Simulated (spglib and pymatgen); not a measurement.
# Ho₃(Al₃Os)₄: one structure

```
Ho3(Al3Os)4
1.0
    8.76460     0.00000     0.00000
   -4.38230     7.59037     0.00000
    0.00000     0.00000     9.50183
Ho Al Os
6 24 8
Cartesian
  2.54248   1.46790   7.12637
  1.83982   6.12247   2.37546
  0.00000   2.93580   2.37546
  4.38230   4.65456   7.12637
  6.22212   1.46790   7.12637
 -1.83982   6.12247   2.37546
  4.38230   2.53012   4.86503
  0.00000   5.06024   4.63680
  0.00000   5.06024   0.11412
  4.38230   2.53012   9.38771
  2.14452   1.23814   0.71558
  2.23778   6.35223   8.78625
  0.00000   2.47628   5.46650
  4.38230   5.11409   4.03533
  6.62008   1.23814   0.71558
 -2.23778   6.35223   8.78625
  2.23778   6.35223   5.46650
  2.14452   1.23814   4.03533
  4.38230   5.11409   0.71558
  0.00000   2.47628   8.78625
 -2.23778   6.35223   5.46650
  6.62008   1.23814   4.03533
 -1.38958   4.25797   7.12637
  5.77188   3.33240   2.37546
  4.38230   0.92557   2.37546
  0.00000   6.66480   7.12637
  1.38958   4.25797   7.12637
  2.99272   3.33240   2.37546
  0.00000   0.00000   7.12637
  0.00000   0.00000   2.37546
 -2.19115   3.79518   4.75091
  4.38230   0.00000   0.00000
  2.19115   3.79518   4.75091
 -2.19115   3.79518   0.00000
  4.38230   0.00000   4.75091
  2.19115   3.79518   0.00000
  0.00000   0.00000   4.75091
  0.00000   0.00000   0.00000
```

Task: Reduce this cell to its standard setting and name the space group.

Result: Hexagonal, point group 6/mmm, Pearson symbol hP38; the primitive cell holds 38 atoms. Sites, in one of the equivalent choices of origin:

Space group P6₃/mmc (No. 194); a = b = 8.765 Å, c = 9.502 Å, α = β = 90.00°, γ = 120.00°

```tsv
atom	site	symmetry	x	y	z
Ho	6h	mm2	0.1934	0.3868	0.2500
Al	4f	3m.	0.3333	0.6667	0.0120
Al	12k	.m.	0.3262	0.1631	0.0753
Al	6h	mm2	0.5610	0.1219	0.2500
Al	2b	-6m2	0.0000	0.0000	0.2500
Os	6g	.2/m.	0.5000	0.5000	0.5000
Os	2a	-3m.	0.0000	0.0000	0.0000
```

Structure: Materials Project mp-1212256, relaxed with DFT. By spglib and pymatgen, symprec 0.01 Å.
